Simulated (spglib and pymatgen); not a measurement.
Space group P4/mbm (No. 127); a = b = 7.7372 Å, c = 4.4286 Å, α = β = γ = 90.00°

```
atom  site  symmetry       x       y       z
----  ----  --------  ------  ------  ------
La      4h      m.2m  0.1806  0.3194  0.5000
In      2a     4/m..  0.0000  0.0000  0.0000
Ge      4g      m.2m  0.3849  0.1151  0.0000
```

**Question.** How many optical modes are there at Γ, of which symmetry, and which show in IR and Raman spectra?

**Answer.** Point group 4/mmm, 10 atoms in the primitive cell, 30 modes. Γ = 2A1g + 2A2g + 2B1g + 2B2g + 2Eg + A1u + 3A2u + 2B1u + 6Eu. Acoustic: A2u + Eu. IR active: 2A2u + 5Eu. Raman active: 2A1g + 2B1g + 2B2g + 2Eg. Silent: 2A2g + A1u + 2B1u. (Labels as in phonopy's character tables, standard setting.)

The structure is the DFT-relaxed one (GGA, GGA+U or r2SCAN) of Materials Project entry mp-21288. Analysis: spglib and pymatgen, 0.01 Å.
